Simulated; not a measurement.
A self-consistent single point of Al2Te3 (P1, 5 atoms in the cell) with the unnamed code.

Method: LDA (PW92), default PAW files made with PBE (plane waves; the unnamed code).

```
CELL_PARAMETERS angstrom
      1.89357     1.09325     8.79013
     -1.89357     1.09325     8.79013
      0.00000    -2.18651     8.79013
ATOMIC_POSITIONS crystal
  Al 0.40315 0.40330 0.39000
  Al 0.60042 0.60408 0.59836
  Te 0.00192 0.99619 0.00265
  Te 0.20500 0.20564 0.21342
  Te 0.78950 0.79079 0.79557
```

Reference input (self-consistent single point, DFT, LDA (PW92), plane waves, default PAW files made with PBE): basis.ecutwfc = 420 eV; kpoints.mp_grid.grid = 6 6 6; hamiltonian.xc = lda; hamiltonian.pseudopotentials = {kind: paw} (the program's default PAW files); scf.occupations.method = fermi_dirac; scf.occupations.width = 0.1 eV. This run's input differs from it in these lines:

Input for the unnamed code:
```diff
@@ -17,3 +17,6 @@
   xc: lda
-  pseudopotentials: { kind: paw }
+  pseudopotentials: { kind: paw_fr }
+magnetization:
+  noncollinear: true
+  spin_orbit: false
 scf:
```

Output, abridged:

```
SCF iter   1: F=—  HF=-21508.644400 eV  |F-HF|=—  |Δ(HF+E_count)|=         —  Δρ=2.37e-2  dr2=1.58e0  dr2_m=0.00e0 (ungated)  ethr=3.10e-3  |M|=0.00e0 ∫|m|=0.00e0 μB  |m|>n=0.0e0 m-floor=0.0e0 τ_xc=0.0e0  β_m=0.30  ⟨swp⟩=7.5  Hψ=31072  notcnv=0  defer=68
all-band conjugate gradients solve this SCF's bands
preconditioner: auto → Kerker (q_TF=auto, 2.426 Å⁻¹)
spin=Noncollinear: Kerker preconditioning applied to the charge; magnetization (m_x, m_y, m_z) channels mix plain (no charge-response kernel on spin).
   [... lines left out ...]
SCF iter   8: F=—  HF=-21508.290640 eV  |F-HF|=—  |Δ(HF+E_count)|=   7.70e-7  Δρ=8.92e-6  dr2=1.62e-7  dr2_m=0.00e0 (ungated)  ethr=8.09e-9  |M|=0.00e0 ∫|m|=0.00e0 μB  |m|>n=0.0e0 m-floor=0.0e0 τ_xc=0.0e0  β_m=0.98  ⟨swp⟩=2.2  Hψ=9752  notcnv=0  defer=296
SCF iter   9: F=-21508.290640 eV  HF=-21508.290640 eV  |F-HF|=8.49e-9  |Δ(HF+E_count)|=   3.84e-8  Δρ=2.38e-6  dr2=1.34e-8  dr2_m=0.00e0 (ungated)  ethr=1.85e-10  |M|=0.00e0 ∫|m|=0.00e0 μB  |m|>n=0.0e0 m-floor=0.0e0 τ_xc=0.0e0  ⟨swp⟩=12.5  Hψ=31717  notcnv=0
SCF 1 converged in 9 iterations: F = -21508.290640 eV  dr2 = 1.34e-8
Magnetization: |M| = 0.0000 μB,  M = (+0.0000, +0.0000, +0.0000) μB
Absolute magnetization: 0.0000 μB (∫|m|)
  site 0: m = (+0.0000, +0.0000, +0.0000) μB, |m| = 0.0000 μB  (R = 1.10 Å)
  site 1: m = (+0.0000, +0.0000, +0.0000) μB, |m| = 0.0000 μB  (R = 1.10 Å)
  site 2: m = (+0.0000, +0.0000, +0.0000) μB, |m| = 0.0000 μB  (R = 1.14 Å)
  site 3: m = (+0.0000, +0.0000, +0.0000) μB, |m| = 0.0000 μB  (R = 1.10 Å)
  site 4: m = (+0.0000, +0.0000, +0.0000) μB, |m| = 0.0000 μB  (R = 1.10 Å)
Free energy (F): -21508.290640 eV
Internal energy: -21508.225064 eV  (E = F + TS)
E sigma→0 (E₀):  -21508.257852 eV
Entropy (-TS):   -0.065576 eV (-13.115 meV/atom)
Fermi energy:    11.428703 eV
--- Forces (eV/Å), atoms counted from 1 ---
   [... lines left out ...]
  atom   5  Te     0.00713265     0.13644366    -1.83180703
--- Stress (GPa, compression-positive) ---
       10.366120      -0.032439       0.038569
       -0.032439      10.450767       0.055019
        0.038569       0.055019       8.359327
  P = ⅓ Tr σ = 9.7254 GPa (97.254 kbar)
  The stress holds the Pulay correction. Without it, at fixed plane waves, as pw.x and ABINIT print it: P = 9.6730 GPa
```

The run converged in 9 iterations. Against the reference run the pressure stays at 9.73 GPa and the largest force stays at 1.837 eV/Å.

The starting cell was generated: these elements placed on a structure prototype, without a prior relaxation; it need not be a known phase or ordering of this composition. Its atoms were displaced at random. With a pressure of about 10 GPa the cell is away from its equilibrium volume at this level. Forces in this geometry exceed 1 eV/Å. The unnamed code's pressure includes its estimate of the finite-basis (Pulay) stress. The run gives no clean gap (levels at the Fermi energy touch, overlap or are partly filled at this smearing), which alone does not show that the compound is a metal.

Cost on one core of a shared machine: roughly 2 min.
